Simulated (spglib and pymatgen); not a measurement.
# CaCuSi in P-6m2

Space group P-6m2 (No. 187); a = b = 4.1218 Å, c = 4.0810 Å, α = β = 90.00°, γ = 120.00°

```json
[
 {"atom": "Ca", "site": "1a", "symmetry": "-6m2", "x": "0.0000", "y": "0.0000", "z": "0.0000"},
 {"atom": "Si", "site": "1d", "symmetry": "-6m2", "x": "0.3333", "y": "0.6667", "z": "0.5000"},
 {"atom": "Cu", "site": "1f", "symmetry": "-6m2", "x": "0.6667", "y": "0.3333", "z": "0.5000"}
]
```

Task: Decompose the zone-centre vibrations into irreducible representations and say which are IR or Raman active.

Result: Point group -6m2, 3 atoms in the primitive cell, 9 modes. Γ = 3E' + 3A2''. Acoustic: E' + A2''. IR active: 2E' + 2A2''. Raman active: 2E'. Silent: none. (Labels as in phonopy's character tables, standard setting.)

Structure: Materials Project mp-1227246, relaxed with DFT. By spglib and pymatgen, symprec 0.01 Å.
